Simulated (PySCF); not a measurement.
SMILES C(C=O)CO (GFN2-xTB optimised geometry):

```
11

O      2.275     0.502     0.014
C      1.574    -0.469     0.000
C      0.074    -0.469     0.000
C     -0.518     0.944     0.000
O     -1.922     0.939    -0.063
H      2.008    -1.489    -0.011
H     -0.262    -1.031     0.877
H     -0.270    -1.018    -0.881
H     -0.162     1.489     0.884
H     -0.182     1.481    -0.889
H     -2.275     0.533     0.736
```

Level of theory: PySCF 2.14.0 with PBE0/def2-TZVP.

What are the frontier orbital energies and the dipole moment?

HOMO-2 -9.57 eV, HOMO-1 -8.34 eV, HOMO -7.44 eV, LUMO -0.76 eV, LUMO+1 0.79 eV; dipole moment 2.95 D.

Meta-Löwdin charges at PBE0/def2-TZVP: O1 -0.39, C2 0.29, C3 -0.27, C4 0.01, O5 -0.54, H6 0.07, H7 0.13, H8 0.14, H9 0.10, H10 0.13, H11 0.33.
